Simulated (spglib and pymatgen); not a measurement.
## Cs₆K₇: one structure

Space group P6₃/mmc (No. 194); a = 9.237 Å, b = 9.237 Å, c = 34.398 Å, α = 90.00°, β = 90.00°, γ = 120.00°

```json
[
 {"atom": "K", "site": "12k", "symmetry": ".m.", "x": "0.1672", "y": "0.3343", "z": "0.1145"},
 {"atom": "K", "site": "2a", "symmetry": "-3m.", "x": "0.0000", "y": "0.0000", "z": "0.0000"},
 {"atom": "Cs", "site": "4f", "symmetry": "3m.", "x": "0.6667", "y": "0.3333", "z": "0.0230"},
 {"atom": "Cs", "site": "4f", "symmetry": "3m.", "x": "0.6667", "y": "0.3333", "z": "0.1784"},
 {"atom": "Cs", "site": "2b", "symmetry": "-6m2", "x": "0.0000", "y": "0.0000", "z": "0.2500"},
 {"atom": "Cs", "site": "2c", "symmetry": "-6m2", "x": "0.3333", "y": "0.6667", "z": "0.2500"}
]
```

List the strongest reflections for neutron radiation (λ = 1.5401 Å).

Simulated powder pattern, neutron, λ = 1.5401 Å (kinematic, ideal powder, no thermal factors, coherent scattering alone; the 30 strongest lines at most, above 1 %, up to 2θ = 90°):

```tsv
2θ (°)	d (Å)	I/Imax (%)	hkl
19.19	4.619	64	(1 1 -2 0)
21.19	4.187	100	(1 0 -1 7)
21.82	4.069	95	(1 1 -2 4)
22.35	3.973	36	(2 0 -2 1)
23.53	3.777	52	(2 0 -2 3)
33.57	2.667	22	(3 0 -3 0)
34.80	2.575	77	(2 1 -3 7)
35.20	2.547	38	(3 0 -3 4)
36.43	2.464	43	(2 0 -2 11)
36.86	2.436	27	(1 1 -2 12)
38.96	2.309	68	(2 2 -4 0)
44.48	2.034	25	(2 2 -4 8)
44.77	2.022	50	(3 1 -4 7)
52.35	1.746	20	(4 1 -5 0)
53.22	1.719	37	(3 2 -5 7)
53.50	1.711	37	(4 1 -5 4)
54.39	1.685	22	(4 0 -4 11)
54.47	1.683	37	(2 2 -4 14)
55.66	1.649	21	(2 0 -2 19)
62.19	1.491	23	(4 1 -5 12)
67.89	1.379	25	(5 1 -6 7)
68.91	1.361	30	(4 2 -6 11)
70.56	1.333	26	(6 0 -6 0)
74.62	1.270	22	(4 3 -7 7)
74.86	1.267	23	(5 2 -7 4)
81.14	1.184	21	(6 1 -7 7)
82.16	1.172	21	(6 0 -6 14)
83.15	1.160	25	(4 2 -6 19)
83.66	1.155	21	(4 4 -8 0)
87.54	1.113	29	(5 3 -8 7)+(7 0 -7 7)
```

Structure: Materials Project mp-569866, relaxed with DFT. Analysis: spglib and pymatgen, 0.01 Å.
